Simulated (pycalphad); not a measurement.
CALPHAD calculation (pycalphad, COST 507 light-alloy database (1999)), 1 atm. The database dates from 1999; later assessments differ in places, in temperatures and in the compounds included.

Molar enthalpy of Mg-41.95Zn-2.341Cu (wt.%) in equilibrium (SER reference):

```csv
T (°C),H (kJ/mol),phases
777,26.52,liquid
727,24.73,liquid
677,22.91,liquid
627,21.06,liquid
577,19.22,liquid
527,17.39,liquid
477,15.57,liquid
452,14.66,liquid
427,13.62,liquid + hcp
377,9.93,liquid + hcp + LAVES_C36
352,4.56,hcp + MGZN
327,3.82,hcp + MGZN
277,2.36,hcp + MGZN
227,0.94,hcp + MGZN
177,-0.45,hcp + MGZN
127,-1.80,hcp + MGZN
77,-3.12,hcp + MGZN
```

Cooling from 452 °C to 352 °C, across the freezing range, releases 10.1 kJ/mol, or 300 J/g. The slope is 36 J/(mol K) in the liquid and 30 J/(mol K) just below the solidus, where it includes any heat of precipitation. Liquidus 431 °C, solidus 352 °C. Changes were sought between steps of 25 K, so a narrower field can be missed.

Database names, with the compositions (at.%) that they take in these runs: LAVES_C36: Zn 53 Mg 34 Cu 13; MGZN: Zn 49 Mg 48 Cu 3.
